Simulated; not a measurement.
Scan of H₃P (cation, charge +1), doublet: umbrella (inversion) coordinate, bond length relaxed. Scanned: angle between the P-H bonds and the threefold axis (90 = planar). Other coordinates (P-H bond length) were minimised at PBE0/def2-TZVP.

Computed with: UHF/cc-pVDZ; NEVPT4(SD)/cc-pVDZ = FIC NEVPT4(SD) on CASSCF(7,7)/cc-pVDZ, frozen core run with an electronic-structure code; FCI/cc-pVDZ = full CI/cc-pVDZ, frozen core.

Energies relative to the lowest point of each profile, in eV:

| a / ° | UHF/cc-pVDZ | NEVPT4(SD)/cc-pVDZ |
|---|---|---|
| 92.60 | 0.169 | 0.112 |
| 95.86 | 0.126 | 0.083 |
| 98.56 | 0.079 | 0.050 |
| 102 | 0.025 | 0.014 |
| 105.37 | 0.000 | 0.000 |
| 107.73 | 0.010 | 0.012 |
| 110.62 | 0.061 | 0.059 |
| 117.60 | 0.401 | 0.352 |
| 120.19 | 0.616 | 0.537 |
| 123.38 | 0.954 | 0.826 |
| 128.82 | 1.727 | 1.488 |
| 132 | 2.301 | 1.978 |

Problem. Estimate the FCI/cc-pVDZ values at these points.

Solution. 92.60: 0.115; 95.86: 0.085; 98.56: 0.052; 102: 0.014; 105.37: 0.000; 107.73: 0.012; 110.62: 0.059; 117.60: 0.355; 120.19: 0.541; 123.38: 0.832; 128.82: 1.496; 132: 1.986 (eV).

The scan ran from 90.0 to 132.0; beyond the range shown the relaxed coordinates jump or full CI changes its symmetry label.
